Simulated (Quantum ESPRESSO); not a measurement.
# BaHfO3(001), BaO on both faces: a series in the number of cells, part 12 of 16

Aim: how the results for BaHfO3(001), BaO on both faces change with the number of cells.

Quantum ESPRESSO 7.5; plane-wave DFT, PBE, GBRV ultrasoft pseudopotentials.

So far. Step 13 (Relaxation with pw.x, 2 cells): The relaxation lowers the energy by 12 meV an atom. Step 17 (Relaxing the ions, 3 cells): The relaxation lowers the energy by 9 meV an atom.

### 21. Relaxation with pw.x, 4 cells

System of this step: BaHfO3(001), BaO on both faces, 4 cells. The cell holds 22 atoms: 5 Ba, 13 O and 4 Hf. Cell: a = 4.204 Å, b = 4.204 Å, c = 32.831 Å, α = 90.0°, β = 90.0°, γ = 90.0°. It derives from BaHfO3. Vacuum lies along c.

Input file m3.relax.in:

```
&control
  prefix = 'm3.relax'
  outdir = './out'
  pseudo_dir = './pseudo'
  nstep = 90
  forc_conv_thr = 6e-05
  calculation = 'relax'
  etot_conv_thr = 1e-07
/
&system
  ibrav = 0
  nat = 22
  ntyp = 3
  ecutwfc = 40
  ecutrho = 200
  occupations = 'fixed'
/
&electrons
  conv_thr = 1e-10
  mixing_beta = 0.4
  electron_maxstep = 120
/
&ions
/
ATOMIC_SPECIES
  Ba  137.3270  ba_pbe_v1.uspp.F.UPF
  O   15.9990  o_pbe_v1.2.uspp.F.UPF
  Hf  178.4900  hf_pbe_v1.uspp.F.UPF
CELL_PARAMETERS angstrom
  4.20402568300000 0.00000000000000 0.00000000000000
  0.00000000000000 4.20402568300000 0.00000000000000
  0.00000000000000 0.00000000000000 32.83143866723809
ATOMIC_POSITIONS crystal
  Ba  0.000000000000 0.000000000000 0.243902439024
  O   0.500000000000 0.500000000000 0.243902439024
  Hf  0.500000000000 0.500000000000 0.307926829268
  O   0.500000000000 0.000000000000 0.307926829268
  O   0.000000000000 0.500000000000 0.307926829268
  Ba  0.000000000000 0.000000000000 0.371951219512
  O   0.500000000000 0.500000000000 0.371951219512
  Hf  0.500000000000 0.500000000000 0.435975609756
  O   0.500000000000 0.000000000000 0.435975609756
  O   0.000000000000 0.500000000000 0.435975609756
  Ba  0.000000000000 0.000000000000 0.500000000000
  O   0.500000000000 0.500000000000 0.500000000000
  Hf  0.500000000000 0.500000000000 0.564024390244
  O   0.500000000000 0.000000000000 0.564024390244
  O   0.000000000000 0.500000000000 0.564024390244
  Ba  0.000000000000 0.000000000000 0.628048780488
  O   0.500000000000 0.500000000000 0.628048780488
  Hf  0.500000000000 0.500000000000 0.692073170732
  O   0.500000000000 0.000000000000 0.692073170732
  O   0.000000000000 0.500000000000 0.692073170732
  Ba  0.000000000000 0.000000000000 0.756097560976
  O   0.500000000000 0.500000000000 0.756097560976
K_POINTS automatic
  4 4 1 0 0 0
```

The run is started by

```bash
OMP_NUM_THREADS=1 mpirun -n 8 pw.x -nk 1 -in m3.relax.in > m3.relax.out
```

Output:

```text
[banner, memory and clock lines left out]
Program PWSCF v.7.5 starts
[...]
Message from routine setup:
[...]
number of electrons       =       176.00
     number of Kohn-Sham states=           88
     kinetic-energy cutoff     =      40.0000  Ry
     charge density cutoff     =     200.0000  Ry
[...]
number of k points=     6
[...]
Dense  grid:   186795 G-vectors     FFT dimensions: (  36,  36, 288)
[...]
negative rho (up, down):  9.469E-01 0.000E+00
     Starting wfcs are  169 randomized atomic wfcs
[...]
negative rho (up, down):  8.862E-01 0.000E+00
[...]
estimated scf accuracy    <     231.45357774 Ry
[...]
negative rho (up, down):  8.116E-01 0.000E+00
[...]
estimated scf accuracy    <   17634.65010206 Ry
[...]
negative rho (up, down):  8.237E-01 0.000E+00
[...]
estimated scf accuracy    <    2289.90301091 Ry
[...]
negative rho (up, down):  8.294E-01 0.000E+00
[...]
estimated scf accuracy    <      19.22172819 Ry
[...]
negative rho (up, down):  8.447E-01 0.000E+00
[...]
estimated scf accuracy    <       8.10662990 Ry
[...]
negative rho (up, down):  8.582E-01 0.000E+00
[...]
estimated scf accuracy    <       2.23336919 Ry
[...]
negative rho (up, down):  8.744E-01 0.000E+00
[...]
estimated scf accuracy    <       1.76099736 Ry
[...]
negative rho (up, down):  8.814E-01 0.000E+00
[...]
estimated scf accuracy    <       1.19599177 Ry
[...]
negative rho (up, down):  8.871E-01 0.000E+00
[...]
estimated scf accuracy    <       0.84496570 Ry
[...]
negative rho (up, down):  8.936E-01 0.000E+00
[...]
estimated scf accuracy    <       0.69568084 Ry
[...]
negative rho (up, down):  9.043E-01 0.000E+00
[...]
estimated scf accuracy    <       0.55512038 Ry
[...]
negative rho (up, down):  8.939E-01 0.000E+00
[...]
estimated scf accuracy    <       0.17901277 Ry
[...]
negative rho (up, down):  8.999E-01 0.000E+00
[...]
estimated scf accuracy    <       0.37491570 Ry
[...]
negative rho (up, down):  8.987E-01 0.000E+00
[...]
estimated scf accuracy    <       0.05220170 Ry
[...]
negative rho (up, down):  8.994E-01 0.000E+00
[...]
estimated scf accuracy    <       0.00200424 Ry
[...]
negative rho (up, down):  8.995E-01 0.000E+00
[...]
estimated scf accuracy    <       0.00056281 Ry
[...]
negative rho (up, down):  8.998E-01 0.000E+00
[...]
estimated scf accuracy    <       0.00004432 Ry
[...]
negative rho (up, down):  8.998E-01 0.000E+00
[...]
estimated scf accuracy    <       0.00001371 Ry
[...]
negative rho (up, down):  8.997E-01 0.000E+00
[...]
estimated scf accuracy    <       0.00000217 Ry
[...]
negative rho (up, down):  8.997E-01 0.000E+00
[...]
estimated scf accuracy    <       0.00000044 Ry
[...]
negative rho (up, down):  8.997E-01 0.000E+00
[...]
estimated scf accuracy    <       0.00000004 Ry
[...]
negative rho (up, down):  8.997E-01 0.000E+00
[...]
estimated scf accuracy    <          1.0E-08 Ry
[...]
negative rho (up, down):  8.997E-01 0.000E+00
[...]
estimated scf accuracy    <          2.7E-09 Ry
[...]
negative rho (up, down):  8.997E-01 0.000E+00
[...]
estimated scf accuracy    <          4.8E-10 Ry
[...]
negative rho (up, down):  8.997E-01 0.000E+00
[...]
estimated scf accuracy    <          1.4E-10 Ry
[...]
negative rho (up, down):  8.997E-01 0.000E+00
[...]
estimated scf accuracy    <          1.0E-10 Ry
[...]
negative rho (up, down):  8.997E-01 0.000E+00
[...]
highest occupied level (ev):     4.3012
!    total energy              =   -1410.47997754 Ry
     estimated scf accuracy    <          2.0E-12 Ry
[...]
one-electron contribution =  -12520.82074031 Ry
     hartree contribution      =    6328.65037845 Ry
     xc contribution           =    -537.71243704 Ry
     ewald contribution        =    5319.40282136 Ry
     convergence has been achieved in  27 iterations
     negative rho (up, down):  8.997E-01 0.000E+00
[...]
Total force =     0.067497     Total SCF correction =     0.000004
[...]
negative rho (up, down):  8.981E-01 0.000E+00
[...]
negative rho (up, down):  8.981E-01 0.000E+00
[...]
estimated scf accuracy    <       0.00219772 Ry
[...]
negative rho (up, down):  8.981E-01 0.000E+00
[...]
estimated scf accuracy    <       0.00150369 Ry
[...]
negative rho (up, down):  8.981E-01 0.000E+00
[...]
estimated scf accuracy    <       0.00004370 Ry
[...]
negative rho (up, down):  8.980E-01 0.000E+00
[...]
estimated scf accuracy    <       0.00002792 Ry
[...]
negative rho (up, down):  8.980E-01 0.000E+00
[...]
estimated scf accuracy    <       0.00000334 Ry
[...]
negative rho (up, down):  8.980E-01 0.000E+00
[...]
estimated scf accuracy    <       0.00000276 Ry
[...]
negative rho (up, down):  8.980E-01 0.000E+00
[...]
estimated scf accuracy    <       0.00000002 Ry
[...]
negative rho (up, down):  8.980E-01 0.000E+00
[...]
estimated scf accuracy    <       0.00000007 Ry
[...]
negative rho (up, down):  8.980E-01 0.000E+00
[...]
estimated scf accuracy    <          4.8E-10 Ry
[...]
negative rho (up, down):  8.980E-01 0.000E+00
[...]
highest occupied level (ev):     4.3479
!    total energy              =   -1410.48369844 Ry
     estimated scf accuracy    <          7.2E-11 Ry
[...]
one-electron contribution =  -12520.35535414 Ry
     hartree contribution      =    6328.63176095 Ry
     xc contribution           =    -537.72532046 Ry
     ewald contribution        =    5318.96521521 Ry
     convergence has been achieved in  10 iterations
     negative rho (up, down):  8.980E-01 0.000E+00
[...]
Total force =     0.048034     Total SCF correction =     0.000018
[...]
negative rho (up, down):  8.990E-01 0.000E+00
[...]
negative rho (up, down):  8.989E-01 0.000E+00
[...]
estimated scf accuracy    <       0.00256869 Ry
[...]
negative rho (up, down):  8.989E-01 0.000E+00
[...]
estimated scf accuracy    <       0.00170011 Ry
[...]
negative rho (up, down):  8.989E-01 0.000E+00
[...]
estimated scf accuracy    <       0.00003826 Ry
[...]
negative rho (up, down):  8.989E-01 0.000E+00
[...]
estimated scf accuracy    <       0.00002316 Ry
[...]
negative rho (up, down):  8.989E-01 0.000E+00
[...]
estimated scf accuracy    <       0.00000243 Ry
[...]
negative rho (up, down):  8.988E-01 0.000E+00
[...]
estimated scf accuracy    <       0.00000193 Ry
[...]
estimated scf accuracy    <       0.00348972 Ry
[...]
negative rho (up, down):  8.993E-01 0.000E+00
[...]
estimated scf accuracy    <       0.00007309 Ry
[...]
negative rho (up, down):  8.992E-01 0.000E+00
[...]
estimated scf accuracy    <       0.00004033 Ry
[...]
negative rho (up, down):  8.991E-01 0.000E+00
[...]
estimated scf accuracy    <       0.00000388 Ry
[...]
negative rho (up, down):  8.991E-01 0.000E+00
[...]
estimated scf accuracy    <       0.00000292 Ry
[...]
negative rho (up, down):  8.991E-01 0.000E+00
[...]
estimated scf accuracy    <       0.00000015 Ry
[...]
negative rho (up, down):  8.991E-01 0.000E+00
[...]
estimated scf accuracy    <       0.00000020 Ry
[...]
negative rho (up, down):  8.991E-01 0.000E+00
[...]
estimated scf accuracy    <          5.5E-09 Ry
[...]
negative rho (up, down):  8.991E-01 0.000E+00
[...]
estimated scf accuracy    <          6.4E-09 Ry
[...]
negative rho (up, down):  8.991E-01 0.000E+00
[...]
estimated scf accuracy    <          1.0E-10 Ry
[...]
negative rho (up, down):  8.991E-01 0.000E+00
[...]
highest occupied level (ev):     4.2870
!    total energy              =   -1410.48946036 Ry
     estimated scf accuracy    <          1.6E-11 Ry
[...]
one-electron contribution =  -12531.87468428 Ry
     hartree contribution      =    6333.96583669 Ry
     xc contribution           =    -537.76356583 Ry
     ewald contribution        =    5325.18295306 Ry
     convergence has been achieved in  12 iterations
     negative rho (up, down):  8.991E-01 0.000E+00
[...]
Total force =     0.028587     Total SCF correction =     0.000017
[...]
negative rho (up, down):  9.025E-01 0.000E+00
[...]
negative rho (up, down):  9.009E-01 0.000E+00
[...]
estimated scf accuracy    <       0.01032410 Ry
[...]
negative rho (up, down):  9.007E-01 0.000E+00
[...]
estimated scf accuracy    <       0.00742795 Ry
[...]
negative rho (up, down):  9.004E-01 0.000E+00
[...]
estimated scf accuracy    <       0.00015417 Ry
[...]
negative rho (up, down):  9.003E-01 0.000E+00
[...]
estimated scf accuracy    <       0.00006831 Ry
[...]
negative rho (up, down):  9.002E-01 0.000E+00
[...]
estimated scf accuracy    <       0.00000872 Ry
[...]
negative rho (up, down):  9.002E-01 0.000E+00
[...]
estimated scf accuracy    <       0.00000390 Ry
[...]
negative rho (up, down):  9.002E-01 0.000E+00
[...]
estimated scf accuracy    <       0.00000023 Ry
[...]
negative rho (up, down):  9.002E-01 0.000E+00
[...]
estimated scf accuracy    <       0.00000022 Ry
[...]
negative rho (up, down):  9.002E-01 0.000E+00
[...]
estimated scf accuracy    <       0.00000001 Ry
[...]
negative rho (up, down):  9.002E-01 0.000E+00
[...]
estimated scf accuracy    <       0.00000001 Ry
[...]
negative rho (up, down):  9.002E-01 0.000E+00
[...]
estimated scf accuracy    <          3.5E-10 Ry
[...]
negative rho (up, down):  9.002E-01 0.000E+00
[...]
highest occupied level (ev):     4.1274
!    total energy              =   -1410.49125049 Ry
     estimated scf accuracy    <          9.6E-11 Ry
[...]
one-electron contribution =  -12546.90095759 Ry
     hartree contribution      =    6340.79815198 Ry
     xc contribution           =    -537.80069695 Ry
     ewald contribution        =    5333.41225207 Ry
     convergence has been achieved in  12 iterations
     negative rho (up, down):  9.002E-01 0.000E+00
[...]
Total force =     0.016619     Total SCF correction =     0.000046
[...]
negative rho (up, down):  9.001E-01 0.000E+00
[...]
negative rho (up, down):  9.001E-01 0.000E+00
[...]
estimated scf accuracy    <       0.00004448 Ry
[...]
negative rho (up, down):  9.000E-01 0.000E+00
[...]
estimated scf accuracy    <       0.00001285 Ry
[...]
negative rho (up, down):  9.000E-01 0.000E+00
[...]
estimated scf accuracy    <       0.00000100 Ry
[...]
negative rho (up, down):  9.000E-01 0.000E+00
[...]
estimated scf accuracy    <       0.00000032 Ry
[...]
negative rho (up, down):  9.000E-01 0.000E+00
[...]
estimated scf accuracy    <       0.00000003 Ry
[...]
negative rho (up, down):  9.000E-01 0.000E+00
[...]
estimated scf accuracy    <       0.00000002 Ry
[...]
negative rho (up, down):  9.000E-01 0.000E+00
[...]
estimated scf accuracy    <          3.3E-09 Ry
[...]
negative rho (up, down):  9.000E-01 0.000E+00
[...]
estimated scf accuracy    <          6.8E-10 Ry
[...]
negative rho (up, down):  9.000E-01 0.000E+00
[...]
highest occupied level (ev):     4.0852
!    total energy              =   -1410.49142050 Ry
     estimated scf accuracy    <          9.3E-11 Ry
[...]
one-electron contribution =  -12550.01538556 Ry
     hartree contribution      =    6342.23468310 Ry
     xc contribution           =    -537.80456530 Ry
     ewald contribution        =    5335.09384726 Ry
     convergence has been achieved in   9 iterations
     negative rho (up, down):  9.000E-01 0.000E+00
[...]
Total force =     0.010147     Total SCF correction =     0.000050
[...]
negative rho (up, down):  8.998E-01 0.000E+00
[...]
negative rho (up, down):  8.998E-01 0.000E+00
[...]
estimated scf accuracy    <       0.00005773 Ry
[...]
negative rho (up, down):  8.998E-01 0.000E+00
[...]
estimated scf accuracy    <       0.00001961 Ry
[...]
negative rho (up, down):  8.997E-01 0.000E+00
[...]
estimated scf accuracy    <       0.00000182 Ry
[...]
negative rho (up, down):  8.997E-01 0.000E+00
[...]
estimated scf accuracy    <       0.00000067 Ry
[...]
negative rho (up, down):  8.997E-01 0.000E+00
[...]
estimated scf accuracy    <       0.00000009 Ry
[...]
highest occupied level (ev):     4.0656
!    total energy              =   -1410.49159322 Ry
     estimated scf accuracy    <          2.3E-12 Ry
[...]
one-electron contribution =  -12566.28948384 Ry
     hartree contribution      =    6350.32012991 Ry
     xc contribution           =    -537.82191690 Ry
     ewald contribution        =    5343.29967761 Ry
     convergence has been achieved in   9 iterations
     negative rho (up, down):  8.990E-01 0.000E+00
[...]
Total force =     0.000491     Total SCF correction =     0.000005
[...]
negative rho (up, down):  8.990E-01 0.000E+00
[...]
negative rho (up, down):  8.990E-01 0.000E+00
[...]
estimated scf accuracy    <       0.00000082 Ry
[...]
negative rho (up, down):  8.990E-01 0.000E+00
[...]
estimated scf accuracy    <       0.00000044 Ry
[...]
negative rho (up, down):  8.990E-01 0.000E+00
[...]
estimated scf accuracy    <       0.00000002 Ry
[...]
negative rho (up, down):  8.990E-01 0.000E+00
[...]
estimated scf accuracy    <          5.9E-09 Ry
[...]
negative rho (up, down):  8.990E-01 0.000E+00
[...]
estimated scf accuracy    <          6.4E-10 Ry
[...]
negative rho (up, down):  8.990E-01 0.000E+00
[...]
estimated scf accuracy    <          2.2E-10 Ry
[...]
negative rho (up, down):  8.990E-01 0.000E+00
[...]
estimated scf accuracy    <          2.6E-11 Ry
[...]
negative rho (up, down):  8.990E-01 0.000E+00
[...]
highest occupied level (ev):     4.0658
!    total energy              =   -1410.49159362 Ry
     estimated scf accuracy    <          2.6E-12 Ry
[...]
one-electron contribution =  -12567.17689260 Ry
     hartree contribution      =    6350.76558177 Ry
     xc contribution           =    -537.82233064 Ry
     ewald contribution        =    5343.74204785 Ry
     convergence has been achieved in   8 iterations
     negative rho (up, down):  8.990E-01 0.000E+00
[...]
Total force =     0.000479     Total SCF correction =     0.000008
[...]
negative rho (up, down):  8.990E-01 0.000E+00
[...]
negative rho (up, down):  8.990E-01 0.000E+00
[...]
estimated scf accuracy    <       0.00000154 Ry
[...]
```

It took 17 min on 8 MPI ranks of Arm Neoverse V2, shared host; peak memory 2 GiB; 2.3 h of CPU time.

The steps of the relaxation (22 of 23):

```
step  energy less that of the first step (eV)  largest force (eV/Å)
   1                                   0.0000                0.9178
   2                                  -0.0506                0.7185
   3                                  -0.0897                0.5937
   4                                  -0.1290                0.3801
   5                                  -0.1534                0.2257
   6                                  -0.1557                0.1224
   7                                  -0.1572                0.0734
   8                                  -0.1578                0.0405
   9                                  -0.1579                0.0226
  10                                  -0.1579                0.0081
  11                                  -0.1580                0.0086
  13                                  -0.1580                0.0088
  14                                  -0.1580                0.0085
  15                                  -0.1580                0.0060
  16                                  -0.1580                0.0046
  17                                  -0.1580                0.0053
  18                                  -0.1581                0.0080
  19                                  -0.1581                0.0087
  20                                  -0.1581                0.0075
  21                                  -0.1581                0.0039
  22                                  -0.1581                0.0017
  23                                  -0.1581                0.0005
```

The atoms that moved most (Å):

```
atom     dx     dy      dz  length
Ba21  0.000  0.000  -0.124   0.124
 Ba1  0.000  0.000   0.124   0.124
 Hf3  0.000  0.000  -0.056   0.056
Hf18  0.000  0.000   0.056   0.056
  O4  0.000  0.000  -0.028   0.028
  O5  0.000  0.000  -0.028   0.028
 O19  0.000  0.000   0.028   0.028
 O20  0.000  0.000   0.028   0.028
```

The relaxation lowers the energy by 7 meV an atom.

This step gave:

```
free energy                    : -19190.7158 eV
valence top, on the run's zero : 4.066 eV
```

[end of part 12 of 16]

[Logs are printed without paths, hosts, clocks, repeated set-up lines and the standing remarks that a program may print on its own settings, such as how far it seeks lower states.]

[Hosts, paths, dates, database ids (printed as entryN), source tags and the programs' standing remarks are cut or masked in the printed files.]

[Maps of the electrostatic potential energy from the unnamed code leave out the sawtooth potential of an applied field or a dipole correction, so their vacuum need not be flat; planar profiles and work functions include it.]
